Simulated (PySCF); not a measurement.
Gas-phase reaction: GeI4 + Br2 = GeBr2 + 2 I2

Method: PySCF energies (xtb for GFN2) plus ideal-gas RRHO corrections (1 bar). † marks an energy on the PBE0/def2-TZVP geometry and frequencies; other levels use their own. CCSD(T) freezes the core. All species are closed-shell singlets. I: scalar-relativistic def2 core potential, no spin-orbit coupling. Br, Ge: all electrons, no relativistic terms. CCSD(T) isn't extrapolated to the basis-set limit. The harmonic model lacks anharmonicity and excited electronic states, which grow with temperature; levels with a mode under 35 cm⁻¹ are left out. Soft modes under 120 cm⁻¹ make the harmonic entropy rough for GeI4, GeBr2.

ΔH° and ΔS° at 298 K: BLYP/def2-TZVP† 35 kJ, 163 J/K; CCSD(T)/def2-SVP† 116 kJ, 163 J/K; GFN2-xTB 46 kJ, 157 J/K.

Question: With the heat capacities included, give log10 K (1 bar) at 500, 1000, 1600, 1800, 2000 K from BLYP/def2-TZVP†, CCSD(T)/def2-SVP†, GFN2-xTB.

Answer: 
| T (K) | BLYP/def2-TZVP† | CCSD(T)/def2-SVP† | GFN2-xTB |
|---|---|---|---|
| 500 | 4.8 | -3.7 | 3.4 |
| 1000 | 6.4 | 2.1 | 5.5 |
| 1600 | 6.8 | 4.2 | 6.2 |
| 1800 | 6.9 | 4.5 | 6.3 |
| 2000 | 6.9 | 4.8 | 6.3 |
